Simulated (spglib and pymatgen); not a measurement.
```
CELL_PARAMETERS angstrom
     -4.35434     4.35434     2.53623
      4.35434    -4.35434     2.53623
      4.35434     4.35434    -2.53623
ATOMIC_POSITIONS crystal
  Tm 0.00000 0.00000 0.00000
  Al 0.50000 0.71777 0.21777
  Al 0.50000 0.28223 0.78223
  Al 0.71777 0.50000 0.21777
  Al 0.28223 0.50000 0.78223
  Al 0.65215 0.00000 0.65215
  Al 0.34785 0.00000 0.34785
  Al 0.00000 0.34785 0.34785
  Al 0.00000 0.65215 0.65215
  Cu 0.50000 0.50000 0.50000
  Cu 0.50000 0.00000 0.00000
  Cu 0.00000 0.00000 0.50000
  Cu 0.00000 0.50000 0.00000
```

Problem. Find the space group, the conventional cell and the occupied Wyckoff positions.

Solution. Tetragonal, point group 4/mmm, Pearson symbol tI26; the primitive cell holds 13 atoms. Sites, in one of the equivalent choices of origin:

Space group I4/mmm (No. 139); a = b = 8.7087 Å, c = 5.0725 Å, α = β = γ = 90.00°

| atom | site | symmetry | x | y | z |
|---|---|---|---|---|---|
| Tm | 2a | 4/mmm | 0.0000 | 0.0000 | 0.0000 |
| Al | 8j | m2m. | 0.0000 | 0.2178 | 0.5000 |
| Al | 8i | m2m. | 0.0000 | 0.3478 | 0.0000 |
| Cu | 8f | ..2/m | 0.2500 | 0.2500 | 0.2500 |

Structure: Materials Project mp-865864, relaxed with DFT. By spglib and pymatgen, symprec 0.01 Å.
